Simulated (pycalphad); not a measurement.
# Effect of Mg content in Cu-Mg

CALPHAD calculation (pycalphad, COST 507 light-alloy database (1999)), 1 atm. The database dates from 1999; later assessments differ in places, in temperatures and in the compounds included. Amounts are mole fractions of atoms.

### Question
One of these alloys has its liquidus at 490 °C, its solidus at 487 °C, and holds HCP_A3 0.52, CUMG2 0.48 at 367 °C. Which?
A) Cu-39.51Mg (wt.%)
B) Cu-9.239Mg (wt.%)
C) Cu-66.92Mg (wt.%)

### Answer
C, Cu-66.92Mg (wt.%). The others: Cu-9.239Mg (wt.%), liquidus 727, solidus 725; Cu-39.51Mg (wt.%), liquidus 564, solidus 552

Database names, with the compositions (at.%) that they take in these runs: CUMG2: Mg 67 Cu 33. HCP_A3 is hcp.
